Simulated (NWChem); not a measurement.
Species: CH3BBrCl; SMILES CB(Cl)Br

Results from NWChem. Coordinates come from a PBE-D3(BJ)/def2-SVP optimisation. Level: PBE0/def2-SVPD; rows give the wavelength of the field.

```
field    isotropic polarisability (bohr³)  anisotropy (bohr³)
-------  --------------------------------  ------------------
static                                [?]                 [?]
1065 nm                              63.3                24.2
589 nm                               64.7                25.4
```

Q: Some entries are withheld; supply them.

A: 
- static, isotropic polarisability (bohr³): 62.7
- static, anisotropy (bohr³): 23.8
